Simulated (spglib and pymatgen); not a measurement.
## ScSiPd: a form to analyse

An unreduced description of a crystal follows.

```xyz
12
Lattice="0.0000 -4.0686 7.4238 6.5871 4.0686 0.0000 -6.5871 0.0000 0.0000" Properties=species:S:1:pos:R:3 pbc="T T T"
Pd    -0.2255     1.6879     1.3912
Pd     0.8196    -0.3464     5.1031
Pd    -2.4739    -0.3464     2.4662
Pd    -3.5190    -2.3808     6.1781
Sc     2.0045     1.6879     3.3655
Sc     5.2981     1.6879     4.2038
Sc     1.8832     3.7222     0.4919
Sc     5.1768    -0.3464     7.0774
Si    -2.7818     1.6879     1.1290
Si     0.5118    -2.3808     6.4403
Si     3.3760    -0.3464     4.8409
Si     0.0824    -0.3464     2.7284
```

**Question.** What is the symmetry of this crystal? Give space group, standard cell and sites.

**Answer.** Orthorhombic, point group mmm, Pearson symbol oP12; the primitive cell holds 12 atoms. Sites, in one of the equivalent choices of origin:

Space group Pnma (No. 62); a = 6.587 Å, b = 4.069 Å, c = 7.424 Å, α = β = γ = 90.00°

| atom | site | symmetry | x | y | z |
|---|---|---|---|---|---|
| Sc | 4c | .m. | 0.0092 | 0.2500 | 0.6935 |
| Si | 4c | .m. | 0.2826 | 0.2500 | 0.3923 |
| Pd | 4c | .m. | 0.1707 | 0.2500 | 0.0724 |

Structure: Materials Project mp-1102080, relaxed with DFT. Worked out with spglib and pymatgen to 0.01 Å.
